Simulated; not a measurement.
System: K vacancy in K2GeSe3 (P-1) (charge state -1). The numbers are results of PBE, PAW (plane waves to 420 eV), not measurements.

Input file:

Input for a build of the program from before 0.2:
```yaml
crystal:
  lattice:
    - [13.84839942, 0.02743788, -0.00801642]
    - [5.9155488, 13.9400307, -0.10573574]
    - [2.50663628, 1.28228464, 8.37778377]
  atoms:
    - { symbol: K, position: [0.186285, 0.3972593, 0.8734545] }
    - { symbol: K, position: [0.190678, 0.9138943, 0.881039] }
    - { symbol: K, position: [0.7007684, 0.4008265, 0.8792198] }
    - { symbol: K, position: [0.6932593, 0.9067267, 0.8838664] }
    - { symbol: K, position: [0.3031834, 0.0975627, 0.1135025] }
    - { symbol: K, position: [0.3045989, 0.5962091, 0.1131041] }
    - { symbol: K, position: [0.8127355, 0.1001355, 0.1097755] }
    - { symbol: K, position: [0.8048267, 0.6001831, 0.1183588] }
    - { symbol: K, position: [0.0790842, 0.7224748, 0.697921] }
    - { symbol: K, position: [0.5758224, 0.2257648, 0.6934651] }
    - { symbol: K, position: [0.5826796, 0.722293, 0.6942494] }
    - { symbol: K, position: [0.4155576, 0.275622, 0.3111598] }
    - { symbol: K, position: [0.4175706, 0.7792588, 0.3052385] }
    - { symbol: K, position: [0.9318704, 0.2725205, 0.3282267] }
    - { symbol: K, position: [0.9216563, 0.7760206, 0.3045818] }
    - { symbol: Ge, position: [0.4295056, 0.0302109, 0.6845637] }
    - { symbol: Ge, position: [0.4260481, 0.5328629, 0.6835687] }
    - { symbol: Ge, position: [0.9261636, 0.0284763, 0.680368] }
    - { symbol: Ge, position: [0.926122, 0.532432, 0.6832454] }
    - { symbol: Ge, position: [0.0737852, 0.470998, 0.3115201] }
    - { symbol: Ge, position: [0.0736288, 0.9645496, 0.3222373] }
    - { symbol: Ge, position: [0.5739978, 0.4699333, 0.3130774] }
    - { symbol: Ge, position: [0.5729071, 0.9697748, 0.314205] }
    - { symbol: Se, position: [0.3462646, 0.192554, 0.7174759] }
    - { symbol: Se, position: [0.3330612, 0.6962936, 0.7154556] }
    - { symbol: Se, position: [0.8239983, 0.1886978, 0.7178484] }
    - { symbol: Se, position: [0.8329077, 0.6959953, 0.7171603] }
    - { symbol: Se, position: [0.1710247, 0.31242, 0.2598613] }
    - { symbol: Se, position: [0.1671515, 0.8023316, 0.2835648] }
    - { symbol: Se, position: [0.6681209, 0.3069323, 0.2814544] }
    - { symbol: Se, position: [0.6663495, 0.8064406, 0.2824104] }
    - { symbol: Se, position: [0.4352957, 0.4110622, 0.9034382] }
    - { symbol: Se, position: [0.4363995, 0.9075107, 0.9033831] }
    - { symbol: Se, position: [0.9281152, 0.416295, 0.9079321] }
    - { symbol: Se, position: [0.9353742, 0.9092111, 0.9051687] }
    - { symbol: Se, position: [0.0643865, 0.0896186, 0.1090289] }
    - { symbol: Se, position: [0.065667, 0.5918723, 0.0897582] }
    - { symbol: Se, position: [0.564621, 0.0924581, 0.0951384] }
    - { symbol: Se, position: [0.5637239, 0.5923441, 0.0938927] }
    - { symbol: Se, position: [0.1092689, 0.0172089, 0.534666] }
    - { symbol: Se, position: [0.1083319, 0.5195723, 0.5298154] }
    - { symbol: Se, position: [0.6129275, 0.0163498, 0.5300006] }
    - { symbol: Se, position: [0.6083569, 0.5205648, 0.5305087] }
    - { symbol: Se, position: [0.3914108, 0.4822827, 0.4665096] }
    - { symbol: Se, position: [0.3907168, 0.9830415, 0.4675634] }
    - { symbol: Se, position: [0.8920047, 0.4816963, 0.4663262] }
    - { symbol: Se, position: [0.8895533, 0.9753829, 0.4679225] }
  symmetry: { detect: false }
basis:
  ecutwfc: 420
  ecutrho_ratio: 4
  xc_grid: 2
kpoints:
  mp_grid: { grid: [1, 1, 1] }
hamiltonian:
  xc: pbe
  dispersion: none
  pseudopotentials: { kind: paw }
total_charge: -1
scf:
  occupations: { method: fermi_dirac, width: 0.01 }
  n_bands: 339
  lower_state_search: "off"
relax:
  f_tol: 0.025
  max_steps: 70
  adjacent_minimum: "off"
  escape_saddle: false
output:
  forces: true
```

What the program printed (shortened: later set-up and iteration lines, positions, band rows cut):

```
Relaxation: its limit of steps is 70 (relax.max_steps)
WARN dft: RAYON_NUM_THREADS=4 ignored (pool sized by the plan → 4); use --threads N
Pseudopotentials: kind: paw
Pseudopotential: K, paw, valence charge 9
Pseudopotential: Ge, paw, valence charge 14
Pseudopotential: Se, paw, valence charge 16
Functional definition: PBE
Crystal: 47 atoms, lattice volume = 1618.037 Å³
Basis set: ecut = 420 eV, 31615 PW (Γ), exchange–correlation on 192×216×120 points (8 copies of the dense FFT grid, shifted against one another)
Bands: 339, of which v1, the nominal top of the filled ones, is band 316 counted from 1 (315 counted from 0)
Symmetry: 1 space group operations
k-points: 1
Initial density: superposition of atomic densities (neutral atoms scaled as one to the charged cell's electrons …
Initial wavefunctions: pseudopotential atomic-orbital guess
Eigensolver: davidson (1 slots, one band per worker (no LLC map))
Functional: x = pbe(κ = 0.804, μ = 0.2195149727645171), c = pbe(β = 0.06672455060314922)
SCF iter   1: F=—  HF=-188718.817097 eV  |F-HF|=—  |Δ(HF+E_count)|=         —  Δρ=3.93e-3  dr2=3.62e-1  ethr=1.77e-3  ⟨swp⟩=6.0  Hψ=1355  notcnv=0
all-band conjugate gradients solve this SCF's bands
preconditioner: auto → Resta (q_TF=auto, 2.333 Å⁻¹)
SCF iter   2: F=—  HF=-188718.695986 eV  |F-HF|=—  |Δ(HF+E_count)|=   1.21e-1  Δρ=1.90e-3  dr2=5.77e-2  ethr=5.73e-5  ⟨swp⟩=3.0  Hψ=498  notcnv=0  defer=15
SCF iter   3: F=—  HF=-188718.672546 eV  |F-HF|=—  |Δ(HF+E_count)|=   2.34e-2  Δρ=5.48e-4  dr2=5.26e-3  ethr=9.12e-6  ⟨swp⟩=3.0  Hψ=648  notcnv=0  defer=15
SCF iter   4: F=—  HF=-188718.672110 eV  |F-HF|=—  |Δ(HF+E_count)|=   4.36e-4  Δρ=1.40e-4  dr2=4.97e-4  ethr=8.33e-7  ⟨swp⟩=2.0  Hψ=648  notcnv=0  defer=15
SCF iter   5: F=—  HF=-188718.672336 eV  |F-HF|=—  |Δ(HF+E_count)|=   2.25e-4  Δρ=5.17e-5  dr2=1.16e-4  ethr=7.87e-8  ⟨swp⟩=2.0  Hψ=640  notcnv=0  defer=15
SCF iter   6: F=—  HF=-188718.672395 eV  |F-HF|=—  |Δ(HF+E_count)|=   5.91e-5  Δρ=2.10e-5  dr2=1.77e-5  ethr=1.84e-8  ⟨swp⟩=2.0  Hψ=598  notcnv=0  defer=15
SCF iter   7: F=-188718.672407 eV  HF=-188718.672409 eV  |F-HF|=2.52e-6  |Δ(HF+E_count)|=   1.48e-5  Δρ=8.96e-6  dr2=3.87e-6  ethr=2.47e-9  ⟨swp⟩=3.0  Hψ=975  notcnv=0
SCF 1 converged in 7 iterations: F = -188718.672407 eV  dr2 = 3.87e-6
relax step   1: F+E_penalty+E_count = -188718.67240696 eV  Δ(F+E_penalty+E_count) = +0.000e0 eV  max|allowed force component| = 3.740e-1 eV/Å  Δτ_max = 0.0000 Å  (7 SCF iters, dr2 threshold 1.56e-5 eV, accepted)
density extrapolation: transplant  |δρ|_rms = 2.903e-2 e/Å³  SAD shift = 4.079e-1 e/Å³
SCF 2 converged in 7 iterations: F = -188718.821709 eV  dr2 = 6.05e-6
relax step   2: F+E_penalty+E_count = -188718.82170940 eV  Δ(F+E_penalty+E_count) = -1.493e-1 eV  max|allowed force component| = 4.090e-1 eV/Å  Δτ_max = 0.1555 Å  (7 SCF iters, dr2 threshold 8.74e-6 eV, accepted)
density extrapolation: transplant  |δρ|_rms = 2.899e-2 e/Å³  SAD shift = 1.984e-1 e/Å³
SCF 3 converged in 6 iterations: F = -188718.990443 eV  dr2 = 7.42e-6
relax step   3: F+E_penalty+E_count = -188718.99044288 eV  Δ(F+E_penalty+E_count) = -1.687e-1 eV  max|allowed force component| = 1.248e-1 eV/Å  Δτ_max = 0.2000 Å  (6 SCF iters, dr2 threshold 1.05e-5 eV, accepted)
density extrapolation: transplant  |δρ|_rms = 2.905e-2 e/Å³  SAD shift = 1.998e-1 e/Å³
SCF 4 converged in 8 iterations: F = -188719.025636 eV  dr2 = 1.27e-7
relax step   4: F+E_penalty+E_count = -188719.02563561 eV  Δ(F+E_penalty+E_count) = -3.519e-2 eV  max|allowed force component| = 6.648e-2 eV/Å  Δτ_max = 0.1706 Å  (8 SCF iters, dr2 threshold 1.45e-6 eV, accepted)
density extrapolation: transplant  |δρ|_rms = 2.907e-2 e/Å³  SAD shift = 2.791e-1 e/Å³
SCF 5 converged in 9 iterations: F = -188719.037437 eV  dr2 = 3.34e-8
relax step   5: F+E_penalty+E_count = -188719.03743670 eV  Δ(F+E_penalty+E_count) = -1.180e-2 eV  max|allowed force component| = 1.281e-1 eV/Å  Δτ_max = 0.2000 Å  (9 SCF iters, accepted)
density extrapolation: transplant  |δρ|_rms = 2.907e-2 e/Å³  SAD shift = 1.051e-1 e/Å³
SCF 6 converged in 6 iterations: F = -188719.046316 eV  dr2 = 2.23e-6
relax step   6: F+E_penalty+E_count = -188719.04631635 eV  Δ(F+E_penalty+E_count) = -8.880e-3 eV  max|allowed force component| = 6.807e-2 eV/Å  Δτ_max = 0.0516 Å  (6 SCF iters, dr2 threshold 4.65e-6 eV, accepted)
density extrapolation: transplant  |δρ|_rms = 2.907e-2 e/Å³  SAD shift = 1.708e-1 e/Å³
SCF 7 converged in 7 iterations: F = -188719.048140 eV  dr2 = 4.95e-7
relax step   7: F+E_penalty+E_count = -188719.04814023 eV  Δ(F+E_penalty+E_count) = -1.824e-3 eV  max|allowed force component| = 2.500e-2 eV/Å  Δτ_max = 0.0688 Å  (7 SCF iters, dr2 threshold 1.31e-6 eV, accepted)
SCF 8 converged in 3 iterations: F = -188719.048141 eV  dr2 = 6.64e-8
relax step   8: F+E_penalty+E_count = -188719.04814061 eV  Δ(F+E_penalty+E_count) = -3.801e-7 eV  max|allowed force component| = 2.497e-2 eV/Å  Δτ_max = 0.0000 Å  (3 SCF iters, accepted)
density extrapolation: transplant  |δρ|_rms = 2.906e-2 e/Å³  SAD shift = 8.396e-2 e/Å³
SCF 9 converged in 8 iterations: F = -188719.050406 eV  dr2 = 1.56e-8
relax step   9: F+E_penalty+E_count = -188719.05040616 eV  Δ(F+E_penalty+E_count) = -2.266e-3 eV  max|allowed force component| = 9.390e-3 eV/Å  Δτ_max = 0.0371 Å  (8 SCF iters, accepted)
SCF converged after 8 iterations
Free energy (F): -188719.050406 eV
Harris-Foulkes:  -188719.050406 eV  (|F-HF|=5.79e-9)
Internal energy: -188719.050406 eV  (E = F + TS)
E sigma→0 (E₀):  -188719.050406 eV
Fermi energy:    4.396916 eV
--- Per-component energies (eV) ---
  E_band       = -13690.252971
  E_kinetic    = 7555.114802
  E_local      = -109954.010833  (includes V_loc(G=0)·N_el)
  E_nonlocal   = -10757.637787
  E_hartree    = 51255.144010
  E_xc         = -5141.965728
  E_vxc        = -5356.843239  (∫ρ·V_xc dr)
  E_paw        = -73762.462124  (= ΣΔE_a)
  E_vpaw       = 2312.848020  (= ΣTr[D̂ρ^β])
  E_aug_tail   = -0.011799  (compensation charges beyond the density's cutoff)
  E_ewald      = -47913.220948
  E_smearing   = -0.000000  (= −TS)
  E_closure    = -0.000000  (closes the sum)
  E_deformation_potential = -10.202382  (in the stress; not in F)
  Σ components = -188719.050406   (vs F -188719.050406, Δ=0.00e0)
  [band-id]    e_kinetic+e_local+e_nonlocal+2·e_hartree+e_vxc+e_vpaw+e_augmentation_tail = -13690.252815   (vs E_band -13690.252971, Δ=1.55e-4)
--- Forces (eV/Å), atoms counted from 1 ---
  atom   1  K     -0.00091511     0.00044773    -0.00074372
  atom   2  K     -0.00165826     0.00125188     0.00028230
  atom   3  K      0.00029117    -0.00044063     0.00163235
  atom   4  K      0.00115996    -0.00007027    -0.00126518
  atom   5  K     -0.00150567     0.00124189     0.00037701
  atom   6  K      0.00139527    -0.00134611    -0.00004751
  atom   7  K     -0.00032633     0.00102058     0.00054495
  atom   8  K     -0.00183968    -0.00234442     0.00167153
  atom   9  K      0.00227884     0.00021220     0.00175842
  atom  10  K      0.00408288     0.00091365     0.00168096
  atom  11  K     -0.00124329    -0.00435381     0.00044331
  atom  12  K     -0.00194822    -0.00199396    -0.00171540
  atom  13  K      0.00097183     0.00338808    -0.00131680
  atom  14  K     -0.00114958     0.00035632     0.00143459
  atom  15  K     -0.00058337    -0.00094393    -0.00052075
  atom  16  Ge     0.00296770     0.00558269     0.00046125
  atom  17  Ge     0.00114657    -0.00368415    -0.00873325
  atom  18  Ge     0.00109236     0.00501305    -0.00224037
  atom  19  Ge    -0.00330684    -0.00814970    -0.00785432
  atom  20  Ge    -0.00247009    -0.00182416    -0.00202458
  atom  21  Ge    -0.00227999    -0.00122441     0.00235364
  atom  22  Ge     0.00253313    -0.00584944    -0.00177303
  atom  23  Ge    -0.00266007     0.00304476     0.00880892
  atom  24  Se     0.00096835    -0.00427628     0.00126027
  atom  25  Se    -0.00121920     0.00328376    -0.00058610
  atom  26  Se    -0.00087123    -0.00203948    -0.00061464
  atom  27  Se    -0.00014898     0.00352081    -0.00228613
  atom  28  Se     0.00088699     0.00014995    -0.00176002
  atom  29  Se     0.00048629     0.00112439     0.00059041
  atom  30  Se    -0.00442408     0.00208118     0.00021189
  atom  31  Se     0.00021398    -0.00079536     0.00040382
  atom  32  Se    -0.00201723     0.00154605     0.00329372
  atom  33  Se    -0.00140382    -0.00026277     0.00515330
  atom  34  Se     0.00352815     0.00320576    -0.00035454
  atom  35  Se    -0.00061028    -0.00361257     0.00255243
  atom  36  Se     0.00084525     0.00004858    -0.00156506
  atom  37  Se     0.00171864     0.00158084    -0.00170990
  atom  38  Se     0.00023098    -0.00124711    -0.00360228
  atom  39  Se     0.00133450     0.00266839    -0.00424240
  atom  40  Se     0.00277300     0.00011846     0.00275539
  atom  41  Se     0.00148812     0.00384360     0.00483724
  atom  42  Se    -0.00805028    -0.00152016    -0.00939041
  atom  43  Se    -0.00428312    -0.00324468     0.00376715
  atom  44  Se     0.00297898     0.00262550     0.00723552
  atom  45  Se     0.00644714     0.00167923    -0.00455604
  atom  46  Se     0.00097710     0.00127921     0.00481879
  atom  47  Se     0.00212749    -0.00200671     0.00057551
  max |Σ_I F_I| component: 9.93e-6 eV/Å
--- Band table ---
  band table: none
--- Relaxed structure (9 steps of the walk, 9 accepted, 0 SCFs on fresh bases) ---
  F+E_penalty+E_count = -188719.05040616 eV   max|allowed force component| = 9.390e-3 eV/Å
```
